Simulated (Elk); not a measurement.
Elk run on Li2Se (P1, 3 atoms in the cell): self-consistent single point

Level of theory: Elk with PBE, all-electron FP-LAPW, Elk's shipped species files, APW+lo basis with extra local orbitals.

The input file:

```
tasks
  0

xctype
  20

rgkmax
  7.5

gmaxvr
  16.0

nxlo
  2

lorbcnd
  .true.

lmaxi
  3

swidth
  0.000734986

maxscl
  100

scale
  1.889726125

avec
    0.0000000000    3.0000000000    3.0000000000
    3.0000000000    0.0000000000    3.0000000000
    3.0000000000    3.0000000000    0.0000000000

atoms
  2
  'Li.in'
  2
  0.2548940000  0.2524600000  0.2409880000    0.0 0.0 0.0
  0.7478490000  0.7396880000  0.7581650000    0.0 0.0 0.0
  'Se.in'
  1
  -0.0027430000  0.0078520000  0.0008470000    0.0 0.0 0.0

ngridk
  5 5 5
```

The program printed (abridged):

```
│ Elk code version 10.2.4 │

All units are atomic (Hartree, Bohr, etc.)

│ Ground-state run starting from atomic densities │

Lattice vectors :
   0.000000000       5.669178375       5.669178375
   5.669178375       0.000000000       5.669178375
   5.669178375       5.669178375       0.000000000

Unit cell volume      :    364.4100629
Brillouin zone volume :   0.6806898016

Muffin-tin inner radius fraction :   0.1000000000E-01

Nuclei treated as point charges

Species :    1 (Li)
 parameters loaded from : Li.in
 name : lithium
 nuclear charge    :   -3.000000000
 electronic charge :    3.000000000
 atomic mass :    12652.66897
 muffin-tin radius :    1.800000000
 number of radial points in muffin-tin :    297
 atomic positions (lattice), magnetic fields (Cartesian) :
   1 :   0.25763700  0.24460800  0.24014100    0.00000000  0.00000000  0.00000000
   2 :   0.75059200  0.73183600  0.75731800    0.00000000  0.00000000  0.00000000

Species :    2 (Se)
 parameters loaded from : Se.in
 name : selenium
 nuclear charge    :   -34.00000000
 electronic charge :    34.00000000
 atomic mass :    143935.2748
 muffin-tin radius :    2.400000000
 number of radial points in muffin-tin :    497
 atomic positions (lattice), magnetic fields (Cartesian) :
   1 :   0.00000000  0.00000000  0.00000000    0.00000000  0.00000000  0.00000000

Total number of atoms per unit cell :    3

Spin treatment :
 spin-unpolarised

Number of Bravais lattice symmetries :   48
Number of crystal symmetries         :    1
Crystal has no inversion symmetry
Complex Hermitian eigensolver will be used

k-point grid :      5     5     5
k-point offset :    0.000000000       0.000000000       0.000000000
k-point set is reduced with full crystal symmetry group
Total number of k-points :      125

Muffin-tin radius times maximum |G+k| :    7.500000000
 using average radius
Maximum |G+k| for APW functions       :    3.750000000
Maximum (1/2)|G+k|²                   :    7.031250000
Maximum |G| for potential and density :    16.00000000
 potential will be trimmed for |G| > 2 gkmax
Constant for pseudocharge density :   10
Radial integration step length :    4

G-vector grid sizes :     42    42    42
Number of G-vectors :    25125

Maximum angular momentum used for
 APW functions                      :    8
 outer part of muffin-tin           :    6
 inner part of muffin-tin           :    3

Total nuclear charge    :   -40.00000000
Total core charge       :    18.00000000
Total valence charge    :    22.00000000
Total excess charge     :    0.000000000
Total electronic charge :    40.00000000

Effective Wigner radius, rₛ :    1.295628781

Number of empty states         :   12
Total number of valence states :   23
Total number of core states    :   18

Conduction state local-orbitals added automatically
Total number of local-orbitals :  212

Exchange-correlation functional :     20     0     0
 Perdew-Burke-Ernzerhof, Phys. Rev. Lett. 77, 3865 (1996)
 gradient requirement :    1
 generalised gradient approximation (GGA)

Smearing type :    3
 Fermi-Dirac
Smearing width :   0.7349860000E-03
Effective electronic temperature (K) :    232.0902224

Mixing type :    3
 Broyden mixing, J. Phys. A: Math. Gen. 17, L317 (1984)

Kohn-Sham potential initialised from atomic data

│ Self-consistent loop started │
│ Loop number : 1 │
 total energy                :     -2450.00816737
│ Loop number : 2 │
 total energy                :     -2449.94677811
RMS change in Kohn-Sham potential (target) :    18.68104726     (  0.1000000000E-05)
Absolute change in total energy (target)   :   0.6138926094E-01 (  0.1000000000E-03)
│ Loop number : 3 │
 total energy                :     -2447.76998963
RMS change in Kohn-Sham potential (target) :    9.387805114     (  0.1000000000E-05)
Absolute change in total energy (target)   :    2.192135787     (  0.1000000000E-03)
│ Loop number : 4 │
 total energy                :     -2446.34002118
RMS change in Kohn-Sham potential (target) :    3.215367189     (  0.1000000000E-05)
Absolute change in total energy (target)   :    1.978002398     (  0.1000000000E-03)
│ Loop number : 5 │
 total energy                :     -2445.77444886
RMS change in Kohn-Sham potential (target) :   0.8605152780     (  0.1000000000E-05)
Absolute change in total energy (target)   :    1.060072923     (  0.1000000000E-03)
│ Loop number : 6 │
 total energy                :     -2445.59218229
RMS change in Kohn-Sham potential (target) :   0.1875076189     (  0.1000000000E-05)
Absolute change in total energy (target)   :   0.4472848052     (  0.1000000000E-03)
│ Loop number : 7 │
 total energy                :     -2445.53219710
RMS change in Kohn-Sham potential (target) :   0.2397243333E-01 (  0.1000000000E-05)
Absolute change in total energy (target)   :   0.1718063848     (  0.1000000000E-03)
│ Loop number : 8 │
 total energy                :     -2445.52146653
RMS change in Kohn-Sham potential (target) :   0.6829189289E-02 (  0.1000000000E-05)
Absolute change in total energy (target)   :   0.5368216682E-01 (  0.1000000000E-03)
│ Loop number : 9 │
 total energy                :     -2445.51740478
RMS change in Kohn-Sham potential (target) :   0.2154665865E-02 (  0.1000000000E-05)
Absolute change in total energy (target)   :   0.1748228809E-01 (  0.1000000000E-03)
│ Loop number : 10 │
 total energy                :     -2445.51581041
RMS change in Kohn-Sham potential (target) :   0.6187759161E-03 (  0.1000000000E-05)
Absolute change in total energy (target)   :   0.5964946367E-02 (  0.1000000000E-03)
│ Loop number : 11 │
 total energy                :     -2445.51503505
RMS change in Kohn-Sham potential (target) :   0.3503552523E-04 (  0.1000000000E-05)
Absolute change in total energy (target)   :   0.2266598661E-02 (  0.1000000000E-03)
│ Loop number : 12 │
 total energy                :     -2445.51497580
RMS change in Kohn-Sham potential (target) :   0.1346846302E-04 (  0.1000000000E-05)
Absolute change in total energy (target)   :   0.6258977960E-03 (  0.1000000000E-03)
│ Loop number : 13 │
 total energy                :     -2445.51491282
RMS change in Kohn-Sham potential (target) :   0.7655632112E-05 (  0.1000000000E-05)
Absolute change in total energy (target)   :   0.2194558219E-03 (  0.1000000000E-03)
│ Loop number : 14 │
 total energy                :     -2445.51490372
RMS change in Kohn-Sham potential (target) :   0.1948725832E-05 (  0.1000000000E-05)
Absolute change in total energy (target)   :   0.6396582830E-04 (  0.1000000000E-03)
│ Loop number : 15 │
 total energy                :     -2445.51490118
RMS change in Kohn-Sham potential (target) :   0.4458618027E-06 (  0.1000000000E-05)
Absolute change in total energy (target)   :   0.1852798869E-04 (  0.1000000000E-03)
Convergence targets achieved

│ Loop number : 16 │

Energies :
 Fermi                       :     0.725291488005E-01
 sum of eigenvalues          :     -1415.33771064
 electron kinetic            :      2503.19393772
 core electron kinetic       :      2279.84957845
 Coulomb                     :     -4856.75466083
 Coulomb potential           :     -3799.01449063
 nuclear-nuclear             :     -225.889742362
 electron-nuclear            :     -5462.71534630
 Hartree                     :      831.850427832
 Madelung                    :     -2957.24741551
 xc potential                :     -119.517157717
 exchange                    :     -90.1571233578
 correlation                 :     -1.79705267490
 electron entropic           :    -0.146589810290E-11
 total energy                :     -2445.51489914

Density of states at Fermi energy :   0.1351793480E-06
 (states/Hartree/unit cell)

Estimated indirect band gap :   0.1166019959
 from k-point      1 to k-point     53
Estimated direct band gap   :   0.1213170672
 at k-point      1

Charges :
 core                        :    18.00000000
 valence                     :    22.00000000
 interstitial                :    3.121999896
 muffin-tins (core leakage)
  species :    1 (Li)
   atom    1                 :    2.149906609     (   0.000000000    )
   atom    2                 :    2.150294151     (   0.000000000    )
  species :    2 (Se)
   atom    1                 :    32.57779934     (  0.5871075724E-04)
 total in muffin-tins        :    36.87800010
 total calculated charge     :    39.99040991
 total charge                :    40.00000000
 error                       :   0.9590094313E-02

│ Self-consistent loop stopped │
```

The run converged in 16 iterations. The count includes the last loop, which Elk runs after its targets are met.

The starting cell has typed, rounded lattice constants, without a prior relaxation at this level. Its atoms were displaced at random from the sites of space group no. 225. Values depend on the basis (sphere radii, cutoffs, local orbitals), which need not be converged. Another mesh or the band path of this cell gives a smaller gap, so this value is not converged in the mesh.

Cost on one core of a shared machine: roughly 4 min.
